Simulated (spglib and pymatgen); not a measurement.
Space group Cmm2 (No. 35); a = 5.1056 Å, b = 8.9177 Å, c = 6.8904 Å, α = 90.00°, β = 90.00°, γ = 90.00°

```tsv
atom	site	symmetry	x	y	z
Sm	2b	mm2	0.0000	0.5000	0.0024
Sm	2b	mm2	0.0000	0.5000	0.4927
Fe	4c	..2	0.2500	0.2500	0.7124
Fe	4e	m..	0.0000	0.1677	0.0030
Co	2a	mm2	0.0000	0.0000	0.2887
Co	4c	..2	0.2500	0.2500	0.2899
Co	2a	mm2	0.0000	0.0000	0.7123
B	4e	m..	0.0000	0.1650	0.4965
```

### Question
List the spots of the zero-order Laue zone for the beam along [100].

### Answer
one of each Friedel pair, out to 0.62 1/Å (kinematic intensities, thin crystal, no double diffraction; above 0.5 % of the strongest):

```json
[
 {"hkl": "020", "g (1/Å)": "0.224", "d (Å)": "4.459", "I (%)": "0.7"},
 {"hkl": "002", "g (1/Å)": "0.290", "d (Å)": "3.445", "I (%)": "4.9"},
 {"hkl": "022", "g (1/Å)": "0.367", "d (Å)": "2.726", "I (%)": "33"},
 {"hkl": "0 2 -2", "g (1/Å)": "0.367", "d (Å)": "2.726", "I (%)": "33"},
 {"hkl": "003", "g (1/Å)": "0.435", "d (Å)": "2.297", "I (%)": "41"},
 {"hkl": "040", "g (1/Å)": "0.449", "d (Å)": "2.229", "I (%)": "100"},
 {"hkl": "041", "g (1/Å)": "0.471", "d (Å)": "2.121", "I (%)": "5.2"},
 {"hkl": "0 4 -1", "g (1/Å)": "0.471", "d (Å)": "2.121", "I (%)": "5.2"},
 {"hkl": "023", "g (1/Å)": "0.490", "d (Å)": "2.042", "I (%)": "4.9"},
 {"hkl": "0 2 -3", "g (1/Å)": "0.490", "d (Å)": "2.042", "I (%)": "4.9"},
 {"hkl": "042", "g (1/Å)": "0.534", "d (Å)": "1.872", "I (%)": "8.2"},
 {"hkl": "0 4 -2", "g (1/Å)": "0.534", "d (Å)": "1.872", "I (%)": "8.2"},
 {"hkl": "004", "g (1/Å)": "0.581", "d (Å)": "1.723", "I (%)": "85"},
 {"hkl": "024", "g (1/Å)": "0.622", "d (Å)": "1.607", "I (%)": "1.6"},
 {"hkl": "0 2 -4", "g (1/Å)": "0.622", "d (Å)": "1.607", "I (%)": "1.6"}
]
```

Coordinates from mp-1219073 of the Materials Project (computed, not measured). (spglib and pymatgen; tolerance 0.01 Å.)
